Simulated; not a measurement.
Worked example: self-consistent single point of MgI2 (P3m1, 3 atoms in the cell) in the unnamed code.

Method of the run: PBE (plane waves, PAW; the unnamed code).

The change in words: lattice scaled by 0.98; basis.ecutrho_ratio: default → 6. Reference geometry:
```
CELL_PARAMETERS angstrom
      2.08537    -3.61198     0.00000
      2.08537     3.61198     0.00000
      0.00000     0.00000     6.89430
ATOMIC_POSITIONS crystal
  Mg 0.00000 0.00000 0.00725
  I  0.33333 0.66667 0.24200
  I  0.66667 0.33333 0.75800
```

Reference input (self-consistent single point, DFT, PBE, plane waves, default PAW files): basis.ecutwfc = 420 eV; kpoints.mp_grid.grid = 7 7 4; hamiltonian.xc = pbe; hamiltonian.pseudopotentials = {kind: paw} (the program's default PAW files); scf.occupations.method = fermi_dirac; scf.occupations.width = 0.01 eV. This run's input differs from it in these lines:

Input for the unnamed code:
```diff
@@ -3,5 +3,5 @@
   lattice:
-    - [2.085375, -3.611975, 0.000000]
-    - [2.085375, 3.611975, 0.000000]
-    - [0.000000, 0.000000, 6.894300]
+    - [2.043667, -3.539736, 0.000000]
+    - [2.043667, 3.539736, 0.000000]
+    - [0.000000, 0.000000, 6.756414]
   atoms:
@@ -12,2 +12,3 @@
   ecutwfc: 420.0 eV
+  ecutrho_ratio: 6
 kpoints:
```

Log, with long lists cut:

```
SCF iter   1: F=—  HF=-16952.708126 eV  |F-HF|=—  |Δ(HF+E_count)|=         —  Δρ=7.01e-4  dr2=2.30e-4  ethr=1.77e-3  ⟨swp⟩=8.5  Hψ=3874  notcnv=0
all-band conjugate gradients solve this SCF's bands
preconditioner: auto → Resta (q_TF=auto, 2.388 Å⁻¹)
SCF iter   2: F=—  HF=-16952.707516 eV  |F-HF|=—  |Δ(HF+E_count)|=   6.09e-4  Δρ=4.99e-4  dr2=4.23e-4  ethr=5.24e-7  ⟨swp⟩=3.0  Hψ=1945  notcnv=0  defer=28
   [... lines left out ...]
SCF iter   4: F=—  HF=-16952.707520 eV  |F-HF|=—  |Δ(HF+E_count)|=   4.16e-5  Δρ=8.00e-5  dr2=9.64e-6  ethr=2.50e-7  ⟨swp⟩=3.0  Hψ=1597  notcnv=0  defer=28
SCF iter   5: F=—  HF=-16952.707512 eV  |F-HF|=—  |Δ(HF+E_count)|=   8.15e-6  Δρ=4.06e-5  dr2=3.35e-6  ethr=2.19e-8  ⟨swp⟩=3.0  Hψ=1391  notcnv=0  defer=28
SCF iter   6: F=—  HF=-16952.707512 eV  |F-HF|=—  |Δ(HF+E_count)|=   6.36e-7  Δρ=1.21e-5  dr2=2.63e-7  ethr=7.61e-9  ⟨swp⟩=3.0  Hψ=1339  notcnv=0  defer=28
SCF iter   7: F=-16952.707512 eV  HF=-16952.707512 eV  |F-HF|=3.43e-9  |Δ(HF+E_count)|=   1.43e-8  Δρ=2.71e-6  dr2=1.26e-8  ethr=2.27e-10  ⟨swp⟩=9.7  Hψ=3445  notcnv=0
SCF 1 converged in 7 iterations: F = -16952.707512 eV  dr2 = 1.26e-8
Free energy (F): -16952.707512 eV
Internal energy: -16952.707512 eV  (E = F + TS)
E sigma→0 (E₀):  -16952.707512 eV
Fermi energy:    7.289882 eV
--- Forces (eV/Å), atoms counted from 1 ---
  atom   1  Mg     0.00000000    -0.00000000    -0.31014854
  atom   2  I     -0.00000000     0.00000000     0.45773926
  atom   3  I      0.00000000    -0.00000000    -0.14759650
--- Stress (GPa, compression-positive) ---
        3.023229       0.000000      -0.000000
        0.000000       3.023229       0.000000
       -0.000000       0.000000       3.183759
  P = ⅓ Tr σ = 3.0767 GPa (30.767 kbar)
  The stress holds the Pulay correction. Without it, at fixed plane waves, as pw.x and ABINIT print it: P = 3.0622 GPa
```

The run converged in 7 iterations. Against the reference run the free energy goes up by 24.6 meV/atom, the pressure goes from 0.90 to 3.08 GPa, the largest force goes from 0.274 to 0.458 eV/Å and the gap on the mesh goes from 3.529 to 3.564 eV.

The starting cell has typed, rounded lattice constants, without a prior relaxation at this level. Its lattice was rescaled by up to half a per cent. One atom was moved a little off its site on purpose. For this run, on top of that: lattice scaled by 0.98. Spin-orbit coupling is off. The unnamed code's pressure includes its estimate of the finite-basis (Pulay) stress.
